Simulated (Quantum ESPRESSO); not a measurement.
**Convergence study of the plane-wave cutoff for TiO₂ (Cmm2, 6 atoms in the cell)**

```xyz
6
Lattice="3.2359 3.2359 0.0000 -3.2359 3.2359 0.0000 0.0000 0.0000 2.9511" Properties=species:S:1:pos:R:3 pbc="T T T"
Ti     0.0000     0.0000     0.0500
Ti     0.0000     3.2359     1.4756
O      0.0000     1.9739     0.0000
O      1.9739     3.2359     1.4756
O     -1.9739     3.2359     1.4756
O      0.0000     4.4979     0.0000
```

Method of the run: PBE, SSSP 1.1.2 efficiency (PBE) pseudopotentials (plane waves; Quantum ESPRESSO 7.5).

Base settings: ecutwfc = 55 Ry; ecutrho = 440 Ry; occupations = smearing; smearing = fermi-dirac; degauss = 0.0036749 Ry; potentials = {Ti: ti_pbe_v1.4.uspp.F.UPF, O: O.pbe-n-kjpaw_psl.0.1.UPF}; K_POINTS = automatic 2 2 3 0 0 0; conv_thr = 1e-10 Ry; mixing_beta = 0.7.

Moved along: ecutrho.

The second cell is the first with its lattice scaled by 0.98.

The mesh stays at the base's, so the ladder's end is converged at best in this setting alone.

Only quantities that move along the ladder and can be compared are tabulated; the gap is left out on so coarse a mesh.

The count of work is k-points × plane waves × bands × iterations; it is no time. 

The starting cell has typed, rounded lattice constants, without a prior relaxation at this level. Its lattice was rescaled by up to half a per cent. One atom was moved a little off its site on purpose. In the base run, with a pressure of about 8 GPa the cell is away from its equilibrium volume at this level. The mesh is very coarse (it stands for a supercell whose shortest vector is 9 Å): a converged loop gives no converged values here.

```csv
ecutwfc,free energy less the last step's (meV/atom),energy of the compressed cell less the first (meV/atom),pressure (GPa),largest difference of a force vector from the last step's (eV/Å),count of work / last
19 Ry,7433.45,-25.73,-296.05,0.432,0.045
22 Ry,4018.78,6.07,-191.41,0.464,0.060
25 Ry,1998.13,135.26,-111.64,0.168,0.080
28 Ry,951.28,89.85,-59.70,0.101,0.087
30 Ry,575.83,63.21,-37.63,0.080,0.10
33 Ry,268.00,52.30,-16.63,0.026,0.12
38 Ry,67.89,62.38,0.76,0.005,0.15
44 Ry,19.95,62.23,7.10,0.001,0.22
50 Ry,16.49,62.26,7.93,0.002,0.25
55 Ry,15.36,62.22,7.73,0.002,0.29
61 Ry,11.81,62.08,7.50,0.001,0.34
66 Ry,8.35,62.02,7.47,0.001,0.38
74 Ry,4.22,61.98,7.63,0.000,0.45
82 Ry,2.21,62.00,7.80,0.000,0.52
96 Ry,1.55,61.99,7.90,0.000,0.62
110 Ry,0.93,61.99,7.84,0.000,0.77
132 Ry,0.00,61.98,7.90,0.000,1.0
```

Coarsest ecutwfc that holds the energy of the compressed cell less the first within 2 meV/atom of the last step, with all finer ones: 38 Ry, at 0.15 of the last step's count of work; the step before is off by 9.7 meV/atom.

Coarsest ecutwfc that holds the forces within 0.02 eV/Å of the last step, with all finer ones: 38 Ry, at 0.15 of the last step's count of work; the step before is off by 0.026 eV/Å.

State of the free energy at the end of the ladder: still drifting one way, by 1.5 meV/atom over the last two steps, so the last step is no safe reference.

The energy difference between the two cells stays within 1 meV/atom of the last step's from 38 Ry on, the total only from 110 Ry on: much of the error is common to both cells and cancels.

At the lowest cutoff the pressure lies 304 GPa under the last step's, the usual sign of Pulay stress in an incomplete plane-wave basis.
